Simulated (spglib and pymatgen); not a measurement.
## Fe4CoB2P in I4/mcm

```cif
data_B8Co4Fe16P4
_chemical_formula_sum 'Fe16 Co4 B8 P4'
_space_group_name_H-M_alt 'I4/mcm'
_space_group_IT_number 140
_space_group_name_Hall '-I 4 2c'
_cell_length_a 5.35167
_cell_length_b 5.35167
_cell_length_c 10.46413
_cell_angle_alpha 90.000
_cell_angle_beta 90.000
_cell_angle_gamma 90.000
loop_
_atom_site_label
_atom_site_type_symbol
_atom_site_symmetry_multiplicity
_atom_site_Wyckoff_symbol
_atom_site_fract_x
_atom_site_fract_y
_atom_site_fract_z
_atom_site_occupancy
Fe1 Fe 16 l 0.33116 0.16884 0.14033 1
Co1 Co 4 c 0.00000 0.00000 0.00000 1
B1 B 8 h 0.12126 0.37874 0.00000 1
P1 P 4 a 0.00000 0.00000 0.25000 1
```

Question: Do the factor-group analysis of the Γ-point phonons.

Answer: Point group 4/mmm, 16 atoms in the primitive cell, 48 modes. Γ = 3A1g + 3A2g + 2B1g + 3B2g + 5Eg + 2A1u + 5A2u + 3B1u + B2u + 8Eu. Acoustic: A2u + Eu. IR active: 4A2u + 7Eu. Raman active: 3A1g + 2B1g + 3B2g + 5Eg. Silent: 3A2g + 2A1u + 3B1u + B2u. (Labels as in phonopy's character tables, standard setting.)

Structure: Materials Project mp-1105426, relaxed with DFT. By spglib and pymatgen, symprec 0.01 Å.
